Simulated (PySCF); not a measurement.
Bonds broken one at a time in the series C F-Cl. All species are isolated molecules in the gas phase. Strings in code marks are SMILES.

Level of theory: PySCF with PBE-D3(BJ)/def2-TZVP // PBE0-D3(BJ)/def2-TZVP. 

```json
[
 {"species": "whole molecule (`FC(F)(F)F`)", "dipole moment (D)": "___"},
 {"species": "whole molecule (`FC(F)(F)Cl`)", "dipole moment (D)": "0.25"},
 {"species": "whole molecule (`FC(F)(Cl)Cl`)", "dipole moment (D)": "0.31"},
 {"species": "radical fragment (`F[C](Cl)Cl`)", "dipole moment (D)": "0.38"},
 {"species": "whole molecule (`FC(Cl)(Cl)Cl`)", "dipole moment (D)": "0.29"},
 {"species": "whole molecule (`ClC(Cl)(Cl)Cl`)", "dipole moment (D)": "0.00"}
]
```

**Question.** Fill in the missing entries.

**Answer.** 
- whole molecule (`FC(F)(F)F`), dipole moment (D): 0.00
